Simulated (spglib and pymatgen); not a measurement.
Space group Im-3 (No. 204); a = b = c = 7.793 Å, α = β = γ = 90.00°

| atom | site | symmetry | x | y | z |
|---|---|---|---|---|---|
| La | 2a | m-3. | 0.0000 | 0.0000 | 0.0000 |
| Fe | 8c | .-3. | 0.2500 | 0.2500 | 0.2500 |
| P | 24g | m.. | 0.0000 | 0.3541 | 0.1515 |

Problem. Describe the stacking of atomic layers parallel to (110) and the surface mesh of an ideal cut.

Solution. Surface mesh 6.749 Å × 6.749 Å, angle 109.5°, area 42.94 Å². The stacking repeats (up to a lateral shift) every 5.510 Å. Layers (atoms within 0.1 Å grouped), per mesh:

```json
[
 {"layer": "1", "height (Å)": "0.00", "atoms": "P2", "gap to next (Å)": "0.80"},
 {"layer": "2", "height (Å)": "0.80", "atoms": "P2 Fe2", "gap to next (Å)": "0.80"},
 {"layer": "3", "height (Å)": "1.61", "atoms": "P2", "gap to next (Å)": "0.83"},
 {"layer": "4", "height (Å)": "2.44", "atoms": "P", "gap to next (Å)": "0.28"},
 {"layer": "5", "height (Å)": "2.72", "atoms": "P2", "gap to next (Å)": "0.83"},
 {"layer": "6", "height (Å)": "3.56", "atoms": "Fe2 La", "gap to next (Å)": "0.83"},
 {"layer": "7", "height (Å)": "4.39", "atoms": "P2", "gap to next (Å)": "0.28"},
 {"layer": "8", "height (Å)": "4.68", "atoms": "P", "gap to next (Å)": "0.83"}
]
```

The structure is the DFT-relaxed one (GGA, GGA+U or r2SCAN) of Materials Project entry mp-582295. By spglib and pymatgen, symprec 0.01 Å.
